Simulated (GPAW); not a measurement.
## Si/Au(110) in an electric field

Wanted: the out-of-plane polarisability of Si/Au(110).

Calculated with GPAW 26.7.0; GPAW, PAW setups; slab in vacuum, relaxation, in the first sound run; inputs show where later runs differ.

This is a report of a sequence of runs, with most program output left out.

### 1. Set-up

The cell holds 6 atoms: 5 Au and 1 Si. Cell: a = 4.080 Å, b = 2.885 Å, c = 23.371 Å, α = 90.0°, β = 90.0°, γ = 90.0°. Vacuum lies along c.

### 2. Relaxing the atoms

Forces are removed first; all later runs use this geometry. The lowest 3 atoms are held at bulk positions and keep their forces.

run.py

```python
import json
import numpy as np
from ase import Atoms
from ase.constraints import FixAtoms
from ase.optimize import BFGS
from gpaw import GPAW, PW

slab = Atoms(
    ['Au', 'Au', 'Au', 'Au', 'Au', 'Si'],
    positions=[
        [0.00000, 0.00000, 8.00000],
        [2.04000, 1.44250, 9.44250],
        [0.00000, 0.00000, 10.88500],
        [2.04000, 1.44250, 12.32749],
        [0.00000, 0.00000, 13.76999],
        [2.04000, 0.00000, 15.37144]],
    cell=[[4.08, 0.0, 0.0], [0.0, 2.885, 0.0], [0.0, 0.0, 23.37144]],
    pbc=[True, True, False])

slab.calc = GPAW(mode=PW(400), xc='PBE', kpts={'size': (8, 11, 1), 'gamma': True},
                 occupations={'name': 'fermi-dirac', 'width': 0.1}, nbands='200%',
                 convergence={'density': 1e-05}, maxiter=200,
                 poissonsolver={'dipolelayer': 'xy'},
                 symmetry={'tolerance': 1e-3, 'extra_ids': [1, 1, 1, 0, 0, 0]}, txt='slab.txt')
result = {}
slab.set_constraint(FixAtoms([0, 1, 2]))
path = []
opt = BFGS(slab, maxstep=0.2)
opt.attach(lambda: path.append((slab.get_potential_energy(), slab.positions.tolist(), slab.get_forces().tolist())))
result['relaxed'] = bool(opt.run(fmax=0.03, steps=40))
result['path'] = path
energy = slab.get_potential_energy()
fermi = slab.calc.get_fermi_level()
v = slab.calc.get_electrostatic_potential().mean((0, 1)) - fermi
n = slab.calc.get_pseudo_density().mean((0, 1))
L = slab.cell[2, 2]
z = np.arange(len(v)) * L / len(v)
low, high = slab.positions[:, 2].min(), slab.positions[:, 2].max()
below, above = np.interp([low - 5.8, high + 5.8], z, v)
slopes = [np.interp(x, z, np.gradient(v, z)) for x in (low - 5.8, high + 5.8)]
eps = np.array([[slab.calc.get_eigenvalues(k, s) for k in range(len(slab.calc.get_ibz_k_points()))]
                for s in range(slab.calc.get_number_of_spins())]) - fermi
top, bottom = eps[eps < 0].max(), eps[eps > 0].min()
dipole = slab.get_dipole_moment()[2]
print(f'energy {energy:.4f} eV, Fermi level {fermi:.4f} eV, dipole {dipole:.5f} e A')
print(f'potential 5.8 A off the faces, from the Fermi level: lower {below:.4f} eV, upper {above:.4f} eV')
print(f'slope of the potential there: lower {slopes[0]:.5f}, upper {slopes[1]:.5f} eV/A')
print(f'nearest levels on the mesh: {top:.4f} and {bottom:.4f} eV')
print('magnetic moment', round(slab.get_magnetic_moment(), 3))
result.update(energy=energy, fermi=fermi, dipole=dipole, below=below, above=above, slopes=slopes, edges=[top, bottom],
              z=z.tolist(), v=v.tolist(), n=n.tolist(), positions=slab.positions.tolist(),
              forces=slab.get_forces(apply_constraint=False).tolist(), moments=slab.get_magnetic_moments().tolist())
json.dump(result, open('result.json', 'w'))
```

Command:

```console
OMP_NUM_THREADS=1 OPENBLAS_NUM_THREADS=1 python run.py
```

Wall time 36 min (1 thread of Arm Neoverse V1, shared host); peak memory 0.37 GiB.

Relaxation path:

| step | energy less that of the first step (eV) | largest force (eV/Å) |
| --- | --- | --- |
| 1 | 0.0000 | 1.4170 |
| 2 | -0.0381 | 1.2662 |
| 3 | -0.1859 | 0.3074 |
| 4 | -0.1901 | 0.2786 |
| 5 | -0.1917 | 0.2508 |
| 6 | -0.2013 | 0.1261 |
| 7 | -0.2022 | 0.1147 |
| 8 | -0.2031 | 0.1316 |
| 9 | -0.2047 | 0.1392 |
| 10 | -0.2068 | 0.1151 |
| 11 | -0.2082 | 0.0663 |
| 12 | -0.2086 | 0.0194 |

The atoms that moved most (Å):

| atom | dx | dy | dz | length |
| --- | --- | --- | --- | --- |
| Au5 | 0.000 | 0.000 | 0.276 | 0.276 |
| Au4 | 0.000 | 0.000 | 0.146 | 0.146 |
| Si6 | 0.000 | 0.000 | 0.020 | 0.020 |

The relaxed structure:

```
Au Si
1.0
     4.08000    0.00000    0.00000
     0.00000    2.88500    0.00000
     0.00000    0.00000   23.37144
Au Si
5 1
Direct
  0.00000 0.00000 0.34230
  0.50000 0.50000 0.40402
  0.00000 0.00000 0.46574
  0.50000 0.50000 0.53372
  0.00000 0.00000 0.60099
  0.50000 0.00000 0.65856
```

Numbers from this step:

* dipole along the normal: 0.02428 e·Å
* levels nearest the Fermi level on the mesh: -0.005574, 0.05565 eV from the Fermi level
* upper work function: 4.508 eV
* lower work function: 4.885 eV

The electrostatic potential energy of an electron (without an applied field's), less the Fermi level, planar mean oscillates, so the rows of the table below give means over windows of 1.51 Å about each position, cut where the curve ends. Its maxima inside the range that stand out by 2 % of the span (Å: eV): 8.8: -6.04, 10.2: -6.28, 11.7: -4.21, 13.2: -4.78, 14.8: -6.50. Its minima: 8.0: -12.8, 9.4: -13.5, 10.9: -13.3, 12.4: -13.2, 14.1: -14.0, 15.4: -9.94.

Table of electrostatic potential energy of an electron (without an applied field's), less the Fermi level, planar mean by z; means over each step:

| z (Å) | electrostatic potential energy of an electron (without an applied field's), less the Fermi level, planar mean (eV) |
| --- | --- |
| 0.76 | 4.86 |
| 2.27 | 4.88 |
| 3.78 | 4.88 |
| 5.29 | 4.85 |
| 6.80 | 2.19 |
| 8.31 | -9.07 |
| 9.82 | -9.85 |
| 11.33 | -8.65 |
| 12.84 | -8.89 |
| 14.35 | -10.0 |
| 15.86 | -3.75 |
| 17.37 | 4.19 |
| 18.88 | 4.50 |
| 20.39 | 4.51 |
| 21.90 | 4.51 |

Table of pseudo valence density, planar mean by z:

| z (Å) | pseudo valence density, planar mean (e/Å³) |
| --- | --- |
| 0.00 | 0 |
| 0.65 | 0 |
| 1.30 | 0 |
| 1.95 | 0 |
| 2.60 | 0 |
| 3.03 | 1.7e-6 |
| 3.68 | 1.1e-5 |
| 4.33 | 6.2e-5 |
| 4.98 | 3.7e-4 |
| 5.63 | 0.00218 |
| 6.28 | 0.0137 |
| 6.92 | 0.0977 |
| 7.57 | 0.462 |
| 8.22 | 0.726 |
| 8.66 | 0.493 |
| 9.31 | 0.803 |
| 9.95 | 0.529 |
| 10.60 | 0.687 |
| 11.25 | 0.585 |
| 11.90 | 0.454 |
| 12.55 | 0.813 |
| 13.20 | 0.427 |
| 13.85 | 0.743 |
| 14.50 | 0.529 |
| 14.93 | 0.332 |
| 15.58 | 0.178 |
| 16.23 | 0.107 |
| 16.88 | 0.0251 |
| 17.53 | 0.00438 |
| 18.18 | 7.3e-4 |
| 18.83 | 1.2e-4 |
| 19.48 | 2.0e-5 |
| 20.13 | 3.6e-6 |
| 20.56 | 1.2e-6 |
| 21.21 | 0 |
| 21.86 | 0 |
| 22.51 | 0 |
| 23.16 | 0 |

The relaxation lowered the energy of the cell by 0.209 eV (energies extrapolated to zero smearing; the optimiser's log prints free energies). The largest force left on a free atom is 0.019 eV/Å.

### 3. Plane waves, PBE

The work function is the vacuum plateau of the electrostatic potential less the Fermi level; a dipole layer lets the two faces have plateaus of their own.

This step: GPAW, PAW setups; slab in vacuum (GPAW 26.7.0).

run.py: that of step 2 with these lines changed.

```diff
@@ -3,4 +3,2 @@
 from ase import Atoms
-from ase.constraints import FixAtoms
-from ase.optimize import BFGS
 from gpaw import GPAW, PW
@@ -13,5 +11,5 @@
         [0.00000, 0.00000, 10.88500],
-        [2.04000, 1.44250, 12.32749],
-        [0.00000, 0.00000, 13.76999],
-        [2.04000, 0.00000, 15.37144]],
+        [2.04000, 1.44250, 12.47372],
+        [-0.00000, -0.00000, 14.04596],
+        [2.04000, -0.00000, 15.39150]],
     cell=[[4.08, 0.0, 0.0], [0.0, 2.885, 0.0], [0.0, 0.0, 23.37144]],
@@ -23,10 +21,4 @@
                  poissonsolver={'dipolelayer': 'xy'},
-                 symmetry={'tolerance': 1e-3, 'extra_ids': [1, 1, 1, 0, 0, 0]}, txt='slab.txt')
+                 symmetry={'tolerance': 1e-3}, txt='slab.txt')
 result = {}
-slab.set_constraint(FixAtoms([0, 1, 2]))
-path = []
-opt = BFGS(slab, maxstep=0.2)
-opt.attach(lambda: path.append((slab.get_potential_energy(), slab.positions.tolist(), slab.get_forces().tolist())))
-result['relaxed'] = bool(opt.run(fmax=0.03, steps=40))
-result['path'] = path
 energy = slab.get_potential_energy()
```

Run time: 4.6 min. Hardware: 1 thread; peak memory 0.36 GiB.

This step gave:

```yaml
dipole_along_the_normal: 0.02419 e·Å
levels_nearest_the_fermi_level_on_the_mesh: -0.005591, 0.05562 eV from the Fermi level
```

The electrostatic potential energy of an electron (without an applied field's), less the Fermi level, planar mean oscillates, so the rows of the table below give means over windows of 1.51 Å about each position, cut where the curve ends. Its maxima inside the range that stand out by 2 % of the span (Å: eV): 8.8: -6.04, 10.2: -6.28, 11.7: -4.21, 13.2: -4.78, 14.8: -6.49. Its minima: 8.0: -12.8, 9.4: -13.5, 10.9: -13.3, 12.4: -13.2, 14.1: -14.0, 15.4: -9.94.

The electrostatic potential energy of an electron (without an applied field's), less the Fermi level, planar mean by z; means over each step:

| z (Å) | electrostatic potential energy of an electron (without an applied field's), less the Fermi level, planar mean (eV) |
| --- | --- |
| 0.76 | 4.86 |
| 2.27 | 4.89 |
| 3.78 | 4.88 |
| 5.29 | 4.85 |
| 6.80 | 2.19 |
| 8.31 | -9.07 |
| 9.82 | -9.85 |
| 11.33 | -8.65 |
| 12.84 | -8.89 |
| 14.35 | -10.0 |
| 15.86 | -3.75 |
| 17.37 | 4.19 |
| 18.88 | 4.50 |
| 20.39 | 4.51 |
| 21.90 | 4.51 |

The pseudo valence density, planar mean oscillates, so the rows of the table below give means over windows of 1 Å about each position, cut where the curve ends. Its maxima inside the range that stand out by 2 % of the span (Å: e/Å³): 8.0: 0.817, 9.5: 0.833, 10.8: 0.831, 12.6: 0.813, 14.1: 0.835. Its minima: 8.7: 0.493, 10.2: 0.486, 11.7: 0.416, 13.2: 0.427.

Pseudo valence density, planar mean against z; means over each step:

z (Å), pseudo valence density, planar mean (e/Å³) and a bar:
```
        4      0.000 
        5      0.001 
        6      0.009 
        7      0.158 #######
        8      0.654 #############################
        9      0.629 ############################
       10      0.601 ###########################
       11      0.674 ##############################
       12      0.568 #########################
       13      0.557 #########################
       14      0.680 ##############################
       15      0.318 ##############
       16      0.138 ######
       17      0.024 #
       18      0.002 
       19      0.000 
       20      0.000
```

Force by atom:

| atom | x (eV/Å) | y (eV/Å) | z (eV/Å) | size |
| --- | --- | --- | --- | --- |
| Au1 | 0.000 | 0.000 | -0.127 | 0.127 |
| Au2 | 0.000 | 0.000 | -0.413 | 0.413 |
| Au3 | 0.000 | 0.000 | 0.564 | 0.564 |
| Au4 | 0.000 | 0.000 | -0.020 | 0.020 |
| Au5 | 0.000 | 0.000 | -0.017 | 0.017 |
| Si6 | 0.000 | 0.000 | 0.014 | 0.014 |

The potential is flat to 7.4e-6 eV/Å where it is read, so the vacuum is wide enough.

### 4. In a field

A uniform field along the normal polarises the slab; the atoms stay fixed, so this is the electronic response alone.

run.py: that of step 3 with these lines changed.

```diff
@@ -4,2 +4,3 @@
 from gpaw import GPAW, PW
+from gpaw.external import ConstantElectricField
 
@@ -21,2 +22,3 @@
                  poissonsolver={'dipolelayer': 'xy'},
+                 external=ConstantElectricField(-0.2, [0, 0, 1]),
                  symmetry={'tolerance': 1e-3}, txt='slab.txt')
```

Wall time 5.3 min (1 thread); peak memory 0.49 GiB.

This step gave:

| Quantity | Value |
| --- | --- |
| dipole along the normal | -0.1058 e·Å |
| levels nearest the Fermi level on the mesh | -0.004152, 0.06230 eV from the Fermi level |
| potential below the slab, the applied field's own ramp left out | 3.887 eV from the Fermi level |
| potential above the slab, the applied field's own ramp left out | 5.513 eV from the Fermi level |

The electrostatic potential energy of an electron (without an applied field's), less the Fermi level, planar mean oscillates, so the rows of the table below give means over windows of 1.51 Å about each position, cut where the curve ends. Its maxima inside the range that stand out by 2 % of the span (Å: eV): 8.8: -6.61, 10.2: -6.58, 11.7: -4.20, 13.3: -4.46, 14.8: -5.87, 22.8: 5.51. Its minima: 8.0: -13.5, 9.4: -14.0, 10.8: -13.5, 12.4: -13.1, 14.1: -13.5, 15.4: -9.21.

The electrostatic potential energy of an electron (without an applied field's), less the Fermi level, planar mean by z; means over each step:

| z (Å) | electrostatic potential energy of an electron (without an applied field's), less the Fermi level, planar mean (eV) |
| --- | --- |
| 0.76 | 3.99 |
| 2.27 | 3.89 |
| 3.78 | 3.89 |
| 5.29 | 3.85 |
| 6.80 | 1.27 |
| 8.31 | -9.74 |
| 9.82 | -10.2 |
| 11.33 | -8.72 |
| 12.84 | -8.66 |
| 14.35 | -9.49 |
| 15.86 | -2.92 |
| 17.37 | 5.18 |
| 18.88 | 5.51 |
| 20.39 | 5.51 |
| 21.90 | 5.51 |

Force by atom:

| atom | x (eV/Å) | y (eV/Å) | z (eV/Å) | size |
| --- | --- | --- | --- | --- |
| Au1 | 0.000 | 0.000 | -0.122 | 0.122 |
| Au2 | 0.000 | 0.000 | -0.413 | 0.413 |
| Au3 | 0.000 | 0.000 | 0.558 | 0.558 |
| Au4 | 0.000 | 0.000 | -0.016 | 0.016 |
| Au5 | 0.000 | 0.000 | -0.014 | 0.014 |
| Si6 | 0.000 | 0.000 | 0.010 | 0.010 |

The dipole is now -0.106 e Å, against 0.024 in the run without a field.

### 5. In a field

run.py: that of step 4 with these lines changed.

```diff
@@ -22,3 +22,3 @@
                  poissonsolver={'dipolelayer': 'xy'},
-                 external=ConstantElectricField(-0.2, [0, 0, 1]),
+                 external=ConstantElectricField(-0.1, [0, 0, 1]),
                  symmetry={'tolerance': 1e-3}, txt='slab.txt')
```

Run time: 5.5 min. Hardware: 1 thread; peak memory 0.49 GiB.

Numbers from this step:

| Item | Value |
| --- | --- |
| dipole along the normal | -0.04058 e·Å |
| levels nearest the Fermi level on the mesh | -0.004815, 0.05905 eV from the Fermi level |
| potential below the slab, the applied field's own ramp left out | 4.385 eV from the Fermi level |
| potential above the slab, the applied field's own ramp left out | 5.009 eV from the Fermi level |

The electrostatic potential energy of an electron (without an applied field's), less the Fermi level, planar mean oscillates, so the rows of the table below give means over windows of 1.51 Å about each position, cut where the curve ends. Its maxima inside the range that stand out by 2 % of the span (Å: eV): 8.8: -6.32, 10.2: -6.43, 11.7: -4.20, 13.3: -4.62, 14.8: -6.18. Its minima: 8.0: -13.1, 9.4: -13.7, 10.8: -13.4, 12.4: -13.2, 14.1: -13.8, 15.4: -9.58.

Table of electrostatic potential energy of an electron (without an applied field's), less the Fermi level, planar mean by z; means over each step:

| z (Å) | electrostatic potential energy of an electron (without an applied field's), less the Fermi level, planar mean (eV) |
| --- | --- |
| 0.76 | 4.42 |
| 2.27 | 4.39 |
| 3.78 | 4.38 |
| 5.29 | 4.35 |
| 6.80 | 1.73 |
| 8.31 | -9.41 |
| 9.82 | -10.0 |
| 11.33 | -8.68 |
| 12.84 | -8.77 |
| 14.35 | -9.76 |
| 15.86 | -3.34 |
| 17.37 | 4.68 |
| 18.88 | 5.00 |
| 20.39 | 5.01 |
| 21.90 | 5.01 |

Force by atom:

| atom | x (eV/Å) | y (eV/Å) | z (eV/Å) | size |
| --- | --- | --- | --- | --- |
| Au1 | 0.000 | 0.000 | -0.124 | 0.124 |
| Au2 | 0.000 | 0.000 | -0.414 | 0.414 |
| Au3 | 0.000 | 0.000 | 0.561 | 0.561 |
| Au4 | 0.000 | 0.000 | -0.018 | 0.018 |
| Au5 | 0.000 | 0.000 | -0.016 | 0.016 |
| Si6 | 0.000 | 0.000 | 0.011 | 0.011 |

The dipole is now -0.0406 e Å, against 0.024 in the run without a field.

### 6. In a field

run.py: that of step 5 with these lines changed.

```diff
@@ -22,3 +22,3 @@
                  poissonsolver={'dipolelayer': 'xy'},
-                 external=ConstantElectricField(-0.1, [0, 0, 1]),
+                 external=ConstantElectricField(-0.05, [0, 0, 1]),
                  symmetry={'tolerance': 1e-3}, txt='slab.txt')
```

Wall time 5.3 min (1 thread); peak memory 0.49 GiB.

The electrostatic potential energy of an electron (without an applied field's), less the Fermi level, planar mean oscillates, so the rows of the table below give means over windows of 1.51 Å about each position, cut where the curve ends. Its maxima inside the range that stand out by 2 % of the span (Å: eV): 8.8: -6.18, 10.2: -6.36, 11.7: -4.21, 13.3: -4.70, 14.8: -6.34. Its minima: 8.0: -12.9, 9.4: -13.6, 10.9: -13.3, 12.4: -13.2, 14.1: -13.9, 15.4: -9.76.

Table of electrostatic potential energy of an electron (without an applied field's), less the Fermi level, planar mean by z; means over each step:

| z (Å) | electrostatic potential energy of an electron (without an applied field's), less the Fermi level, planar mean (eV) |
| --- | --- |
| 0.76 | 4.64 |
| 2.27 | 4.63 |
| 3.78 | 4.63 |
| 5.29 | 4.60 |
| 6.80 | 1.96 |
| 8.31 | -9.24 |
| 9.82 | -9.94 |
| 11.33 | -8.67 |
| 12.84 | -8.83 |
| 14.35 | -9.89 |
| 15.86 | -3.54 |
| 17.37 | 4.44 |
| 18.88 | 4.75 |
| 20.39 | 4.76 |
| 21.90 | 4.76 |

### 7. Field on

run.py: that of step 6 with these lines changed.

```diff
@@ -22,3 +22,3 @@
                  poissonsolver={'dipolelayer': 'xy'},
-                 external=ConstantElectricField(-0.05, [0, 0, 1]),
+                 external=ConstantElectricField(0.05, [0, 0, 1]),
                  symmetry={'tolerance': 1e-3}, txt='slab.txt')
```

The job ended after 6.6 min (1 thread; peak memory 0.49 GiB).

The electrostatic potential energy of an electron (without an applied field's), less the Fermi level, planar mean oscillates, so the rows of the table below give means over windows of 1.51 Å about each position, cut where the curve ends. Its maxima inside the range that stand out by 2 % of the span (Å: eV): 2.5: 5.14, 8.8: -5.89, 10.2: -6.21, 11.7: -4.21, 13.2: -4.85, 14.8: -6.65. Its minima: 8.0: -12.6, 9.4: -13.4, 10.9: -13.2, 12.4: -13.3, 14.1: -14.1, 15.4: -10.1.

Table of electrostatic potential energy of an electron (without an applied field's), less the Fermi level, planar mean by z; means over each step:

| z (Å) | electrostatic potential energy of an electron (without an applied field's), less the Fermi level, planar mean (eV) |
| --- | --- |
| 0.76 | 5.08 |
| 2.27 | 5.14 |
| 3.78 | 5.13 |
| 5.29 | 5.09 |
| 6.80 | 2.43 |
| 8.31 | -8.90 |
| 9.82 | -9.75 |
| 11.33 | -8.63 |
| 12.84 | -8.95 |
| 14.35 | -10.2 |
| 15.86 | -3.95 |
| 17.37 | 3.95 |
| 18.88 | 4.25 |
| 20.39 | 4.26 |
| 21.90 | 4.26 |

### 8. Field on

run.py: that of step 7 with these lines changed.

```diff
@@ -22,3 +22,3 @@
                  poissonsolver={'dipolelayer': 'xy'},
-                 external=ConstantElectricField(0.05, [0, 0, 1]),
+                 external=ConstantElectricField(0.1, [0, 0, 1]),
                  symmetry={'tolerance': 1e-3}, txt='slab.txt')
```

It took 5.5 min on 1 thread; peak memory 0.49 GiB.

The dipole is now 0.0896 e Å, against 0.024 in the run without a field.

### 9. Field on

run.py: that of step 8 with these lines changed.

```diff
@@ -22,3 +22,3 @@
                  poissonsolver={'dipolelayer': 'xy'},
-                 external=ConstantElectricField(0.1, [0, 0, 1]),
+                 external=ConstantElectricField(0.2, [0, 0, 1]),
                  symmetry={'tolerance': 1e-3}, txt='slab.txt')
```

Run time: 6.6 min. Hardware: 1 thread; peak memory 0.49 GiB.

The dipole is now 0.155 e Å, against 0.024 in the run without a field.

### 10. In a field

run.py: that of step 9 with these lines changed.

```diff
@@ -22,3 +22,3 @@
                  poissonsolver={'dipolelayer': 'xy'},
-                 external=ConstantElectricField(0.2, [0, 0, 1]),
+                 external=ConstantElectricField(0.3, [0, 0, 1]),
                  symmetry={'tolerance': 1e-3}, txt='slab.txt')
```

Elapsed: 6.1 min, on 1 thread; peak memory 0.49 GiB.

The dipole is now 0.220 e Å, against 0.024 in the run without a field.

### 11. The series

The members are put on one axis.

This step: induced dipole against applied field (GPAW 26.7.0).

Table of dipole along the normal by field:

| field (V/Å) | dipole along the normal (e·Å) |
| --- | --- |
| -0.200 | -0.106 |
| -0.100 | -0.0406 |
| -0.050 | -0.00802 |
| 0.000 | 0.0242 |
| 0.050 | 0.0571 |
| 0.100 | 0.0896 |
| 0.200 | 0.155 |
| 0.300 | 0.220 |

### 12. Results

| Item | Value |
| --- | --- |
| work function, upper and lower face | 4.508 and 4.885 eV |
| dipole along the normal | 0.0242 e Å |
| induced dipole per field | 0.651 e Å per V/Å |
| out-of-plane polarisability per area, α/(ε0 A) | 10.0 Å |

**Reading.** The field induces 0.651 e Å per V/Å, a polarisable thickness α/(ε0 A) of 10.0 Å beside 7.39 Å between the outermost nuclei. A perfect conductor would give the distance between its two image planes; a dielectric of thickness t gives t(1 - 1/ε). The two faces differ by 0.38 eV, the step that the slab's dipole makes (e p/(ε0 A) gives 0.37 eV), so the dipole layer is needed. The induced dipole is linear in the field over this range. The cell of 11.8 Å² holds one Si, started on one chosen site; other sites and coverages weren't tried. The in-plane lattice was kept as typed, which isn't the functional's own and leaves some strain; spin-orbit coupling and temperature are left out.

[Logs are printed without paths, hosts, clocks, repeated set-up lines and the standing remarks that a program may print on its own settings, such as how far it seeks lower states.]

[Hosts, paths, dates, database ids (printed as entryN), source tags and the programs' standing remarks are cut or masked in the printed files.]
